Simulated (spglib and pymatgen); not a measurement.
An unreduced description of a crystal follows.

```cif
data_Al4Ni2Tb2
_chemical_formula_sum 'Al4 Ni2 Tb2'
_space_group_name_H-M_alt 'P 1'
_space_group_IT_number 1
_cell_length_a 5.54403
_cell_length_b 4.02017
_cell_length_c 7.94468
_cell_angle_alpha 120.399
_cell_angle_beta 79.428
_cell_angle_gamma 111.258
loop_
_space_group_symop_operation_xyz
  'x, y, z'
loop_
_atom_site_label
_atom_site_type_symbol
_atom_site_fract_x
_atom_site_fract_y
_atom_site_fract_z
_atom_site_occupancy
Al1 Al 0.19764 0.56048 0.43361 1
Al2 Al 0.84760 0.99626 0.54441 1
Al3 Al 0.19764 0.17128 0.04441 1
Al4 Al 0.84760 0.38546 0.93361 1
Ni1 Ni 0.09006 0.81209 0.23901 1
Ni2 Ni 0.95518 0.74465 0.73901 1
Tb1 Tb 0.40568 0.46990 0.73901 1
Tb2 Tb 0.63956 0.08684 0.23901 1
```

### Question
What is the symmetry of this crystal? Give space group, standard cell and sites.

### Answer
Orthorhombic, point group mmm, Pearson symbol oS16; the primitive cell holds 8 atoms. Sites, in one of the equivalent choices of origin:

Space group Cmcm (No. 63); a = 4.020 Å, b = 10.334 Å, c = 6.852 Å, α = β = γ = 90.00°

```csv
atom,site,symmetry,x,y,z
Tb,4c,m2m,0.0000,0.0585,0.7500
Al,8f,m..,0.0000,0.6625,0.0554
Ni,4c,m2m,0.0000,0.2163,0.2500
```

Structure: Materials Project mp-16516, relaxed with DFT. (spglib and pymatgen; tolerance 0.01 Å.)
